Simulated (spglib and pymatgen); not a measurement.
## Ca₄Al₆CrO₁₆: one structure

A powder of Ca$_{4}$Al$_{6}$CrO$_{16}$ is tetragonal.

Simulated powder pattern, Cu Kα, λ = 1.54184 Å (kinematic, ideal powder, no thermal factors, no anomalous dispersion; the 18 strongest lines at most, above 1 %, up to 2θ = 90°):

```csv
2θ (°),I/Imax (%)
23.20,49
23.36,100
26.91,18
33.20,37
35.79,7.9
35.97,11
38.71,11
40.63,12
40.86,14
41.12,27
49.95,6.2
55.48,12
60.81,10
61.20,7.7
61.32,6.8
67.54,6.7
68.35,6.3
69.69,7.3
```

**Question.** What lattice and cell parameters give these lines?

**Answer.** Centring I, a = 9.3053 Å, b = 9.3053 Å, c = 9.4356 Å, α = 90.00°, β = 90.00°, γ = 90.00°. Lines: 23.20° (112), 23.36° (121)+(211), 26.91° (202), 33.20° (222), 35.79° (213)+(123), 35.97° (312)+(132), 38.71° (400), 40.63° (114), 40.86° (303), 41.12° (411)+(141), 49.95° (341)+(431), 55.48° (404), 60.81° (235)+(325), 61.20° (253)+(523), 61.32° (532)+(352), 67.54° (136)+(316), 68.35° (361)+(631), 69.69° (444). The structure behind the pattern has space group I-4 (No. 82); the lines alone need not fix it.

The structure is the DFT-relaxed one (GGA, GGA+U or r2SCAN) of Materials Project entry mp-1227669. Analysis: spglib and pymatgen, 0.01 Å.
